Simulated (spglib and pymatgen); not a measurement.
**SrZrO$_{3}$: one structure**

A powder of SrZrO3 is tetragonal.

Simulated powder pattern, Cu Kα, λ = 1.54184 Å (kinematic, ideal powder, no thermal factors, no anomalous dispersion; the 18 strongest lines at most, above 1 %, up to 2θ = 90°):

```json
[
 {"2θ (°)": "21.78", "I/Imax (%)": "1.5"},
 {"2θ (°)": "30.61", "I/Imax (%)": "100"},
 {"2θ (°)": "31.00", "I/Imax (%)": "57"},
 {"2θ (°)": "36.44", "I/Imax (%)": "2.1"},
 {"2θ (°)": "37.88", "I/Imax (%)": "3.0"},
 {"2θ (°)": "43.24", "I/Imax (%)": "20"},
 {"2θ (°)": "44.41", "I/Imax (%)": "32"},
 {"2θ (°)": "54.15", "I/Imax (%)": "23"},
 {"2θ (°)": "54.90", "I/Imax (%)": "46"},
 {"2θ (°)": "63.72", "I/Imax (%)": "20"},
 {"2θ (°)": "64.62", "I/Imax (%)": "8.7"},
 {"2θ (°)": "71.48", "I/Imax (%)": "9.1"},
 {"2θ (°)": "73.18", "I/Imax (%)": "7.0"},
 {"2θ (°)": "73.39", "I/Imax (%)": "11"},
 {"2θ (°)": "80.96", "I/Imax (%)": "9.1"},
 {"2θ (°)": "88.17", "I/Imax (%)": "13"},
 {"2θ (°)": "89.18", "I/Imax (%)": "14"},
 {"2θ (°)": "89.79", "I/Imax (%)": "10"}
]
```

### Question
Index the lines and give the lattice centring and cell parameters.

### Answer
Centring I, a = b = 5.7697 Å, c = 8.3686 Å, α = β = γ = 90.00°. Lines: 21.78° (110), 30.61° (112), 31.00° (200), 36.44° (211), 37.88° (202), 43.24° (004), 44.41° (220), 54.15° (204), 54.90° (312), 63.72° (224), 64.62° (400), 71.48° (116), 73.18° (332), 73.39° (420), 80.96° (404), 88.17° (316), 89.18° (424), 89.79° (512). The structure behind the pattern has space group I4/mcm (No. 140); the lines alone need not fix it.

Coordinates from mp-5076 of the Materials Project (computed, not measured). By spglib and pymatgen, symprec 0.01 Å.
